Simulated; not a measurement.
This singlet lies 1.79 eV below the relaxed triplet at the level frozen-core CCSD(T)/aug-cc-pVTZ // PBE0-D3(BJ)/def2-TZVPD.

Species: CAlFN, SMILES `[C-]#[N+][Al-][F]` (lower singlet) (charge -1, multiplicity 1).

**Question.** Give a relaxed geometry from PBE0-D3(BJ)/def2-TZVPD.

**Answer.** the end point of this relaxation (outside a Z-matrix the atoms follow the SMILES, hydrogens last).
Cartesian coordinates (Å) in one orientation:
```xyz
4

C     -1.949    -0.264     0.283
N     -0.829    -0.005     0.067
Al     0.900     0.793    -0.442
F      1.878    -0.524     0.057
```
